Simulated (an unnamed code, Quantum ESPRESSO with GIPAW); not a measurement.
# C2H3N2O: reducing one 1H shielding tensor by hand

A GIPAW calculation (PBEsol, plane-wave PAW, Quantum ESPRESSO with GIPAW in a patched development version; no macroscopic shape term) gives this shielding tensor, in ppm and Cartesian axes, for one H site of C2H3N2O (atom 21; bound to C; site symmetry m):

```
     13.967       -3.763        0.000
     -4.840       21.801        0.000
      0.000        0.000       17.240
```

The cell is the Cmcm form of a database entry, atoms relaxed, static and at 0 K.

Reference lines, from the same functional and files: 1H: δ = (29.71 − σ) / 1.204, zero at TMS, fitted to 11 measured values, from Ca(BH4)2, Ca(OH)2, CsH2PO4, LiBH4, LiH, MgH2, NaH, NaOH and NH4H2PO4, with a scatter of 0.61 ppm r.m.s., with σ taken with the shape term of a sphere (6.4 ppm here). Kinds of site that fitted badly were split off after the misses were seen, so the scatter is that of the points kept.

**Task.** Find the isotropic shielding, the principal values, span and skew, and the reduced anisotropy and asymmetry, and turn them into shifts.

1. The isotropic value is a third of the trace: (13.967 + 21.801 + 17.240) / 3 = 17.67 ppm.

2. Line positions depend to first order on the symmetric part alone, (σ + σᵀ)/2. The antisymmetric part, at most 0.54 ppm here, drops out. Less the isotropic value, the symmetric part is

```
     -3.702       -4.302        0.000
     -4.302        4.132        0.000
      0.000        0.000       -0.429
```

3. For this traceless matrix D, let p = tr(D²)/6 = 11.33 and q = det(D)/2 = 7.256. With φ = arccos(q / p^(3/2)) / 3 = 26.34°, the eigenvalues are 2√p cos(φ + 120°·m): 6.03, -0.43 and -5.60. So σ11 = 12.07, σ22 = 17.24 and σ33 = 23.70 ppm.

4. Span Ω = σ33 − σ11 = 11.64 ppm. Skew κ = 3(σ_iso − σ22)/Ω = 0.11.

5. In the Haeberlen order, zz is the value farthest from σ_iso (23.70), yy the nearest (17.24). The reduced anisotropy is σ_zz − σ_iso = 6.03 ppm and η = (σ_yy − σ_xx)/(σ_zz − σ_iso) = 0.86.

6. On the shift scale δ = (29.71 − σ − 6.36) / 1.204: δ_iso = 4.72 ppm, δ11 = 9.37, δ22 = 5.07, δ33 = -0.29 ppm. From the shielding alone, a static powder pattern of a rigid site has its edges at δ11 and δ33 and its peak at δ22; dipolar couplings among these abundant spins would blur it. The line's scatter, 0.61 ppm, is the least error to expect on δ_iso. The slope was fitted to isotropic values, so its use on principal values is an assumption. The sphere's term is a rough estimate taken as isotropic; its anisotropy can move the principal values by a few ppm, most in hexagonal and trigonal cells, where this build's susceptibility is unreliable.

Wall times in the study that this comes from, which may hold more runs than are used here (PBEsol, H3C2N2O, 32 atoms, k-mesh 3×3×2), on shared hosts:

| program | run | cutoff | hardware | runs | wall time |
| --- | --- | --- | --- | --- | --- |
| unnamed code | SCF and fields at the nuclei | 420 eV | 4 threads of Arm Neoverse V1 | 1 | 4 s |

Each time is that of one step. Some steps read the files of earlier runs, which need not all be listed here.

[Banner, clock, file and message-heading lines were taken out of the pw.x and gipaw.x logs.]

[Logs are printed without paths, hosts, clocks, repeated set-up lines and the standing remarks that a program may print on its own settings, such as how far it seeks lower states.]

[Hosts, paths, dates, database ids (printed as entryN), source tags and the programs' standing remarks are cut or masked in the printed files.]

[This study's Quantum ESPRESSO runs used a patched development version (8.0dev).]
